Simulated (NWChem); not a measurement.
```csv
,SMILES,formula,geometry optimised at
A,[F][AlH][SeH],AlH2SeF,PBE0/def2-SVP
B,[Si](O)(F)(F)OC,CH4F2O2Si,PBE-D3(BJ)/def2-SVP
C,F[SiH](N=C=O)F,CHF2NOSi,PBE0/def2-SVP
D,ClBI,BHICl,PBE-D3(BJ)/def2-SVP
```

Task: Rank by dipole moment, lowest first, as NWChem gives it at LC-BLYP (range parameter 0.33 per bohr)/def2-SVP; def2 core potentials past Kr. Flexible species stand in one conformer each, which need not be the lowest.

Result: D (0.40 D), C (1.35 D), A (1.75 D), B (2.42 D)
